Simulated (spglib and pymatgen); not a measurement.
MnGa₂Ni₉ in P4/mmm

Space group P4/mmm (No. 123); a = 3.5440 Å, b = 3.5440 Å, c = 10.5908 Å, α = 90.00°, β = 90.00°, γ = 90.00°

```tsv
atom	site	symmetry	x	y	z
Mn	1a	4/mmm	0.0000	0.0000	0.0000
Ga	2g	4mm	0.0000	0.0000	0.3338
Ni	1c	4/mmm	0.5000	0.5000	0.0000
Ni	2h	4mm	0.5000	0.5000	0.3338
Ni	4i	2mm.	0.0000	0.5000	0.1671
Ni	2e	mmm.	0.0000	0.5000	0.5000
```

Problem. Describe the stacking of atomic layers parallel to (001) and the surface mesh of an ideal cut.

Solution. Surface mesh 3.544 Å × 3.544 Å, angle 90.0°, area 12.56 Å². The stacking repeats (up to a lateral shift) every 10.591 Å. Layers (atoms within 0.1 Å grouped), per mesh:

```json
[
 {"layer": "1", "height (Å)": "0.00", "atoms": "Mn Ni", "gap to next (Å)": "1.77"},
 {"layer": "2", "height (Å)": "1.77", "atoms": "Ni2", "gap to next (Å)": "1.77"},
 {"layer": "3", "height (Å)": "3.54", "atoms": "Ni Ga", "gap to next (Å)": "1.76"},
 {"layer": "4", "height (Å)": "5.30", "atoms": "Ni2", "gap to next (Å)": "1.76"},
 {"layer": "5", "height (Å)": "7.06", "atoms": "Ga Ni", "gap to next (Å)": "1.77"},
 {"layer": "6", "height (Å)": "8.82", "atoms": "Ni2", "gap to next (Å)": "1.77"}
]
```

Coordinates from mp-1222110 of the Materials Project (computed, not measured). (spglib and pymatgen; tolerance 0.01 Å.)
